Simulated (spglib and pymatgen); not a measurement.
## Ta9(CoS3)2: one structure

A powder of Ta9(CoS3)2 is hexagonal.

Simulated powder pattern, Cu Kα, λ = 1.54184 Å (kinematic, ideal powder, no thermal factors, no anomalous dispersion; the 18 strongest lines at most, above 1 %, up to 2θ = 90°):

```csv
2θ (°),I/Imax (%)
10.05,100
26.81,7.9
32.13,5.1
33.75,33
35.34,6.3
36.83,33
38.24,56
41.00,11
41.03,22
44.87,24
55.13,9.1
58.40,6.4
61.42,8.6
62.42,8.6
65.36,13
68.15,11
70.97,9.0
76.54,6.8
```

Task: What lattice and cell parameters give these lines?

Result: Centring P, a = b = 10.1599 Å, c = 3.3318 Å, α = β = 90.00°, γ = 120.00°. Lines: 10.05° (1 0 -1 0), 26.81° (2 1 -3 0), 32.13° (1 1 -2 1), 33.75° (2 0 -2 1), 35.34° (2 2 -4 0), 36.83° (3 1 -4 0), 38.24° (2 1 -3 1), 41.00° (3 0 -3 1), 41.03° (4 0 -4 0), 44.87° (2 2 -4 1), 55.13° (0002), 58.40° (5 1 -6 0), 61.42° (3 3 -6 1), 62.42° (4 2 -6 1), 65.36° (5 1 -6 1), 68.15° (3 1 -4 2), 70.97° (4 0 -4 2), 76.54° (6 1 -7 1). The structure behind the pattern has space group P-62m (No. 189); the lines alone need not fix it.

Coordinates from mp-1189705 of the Materials Project (computed, not measured). Analysis: spglib and pymatgen, 0.01 Å.
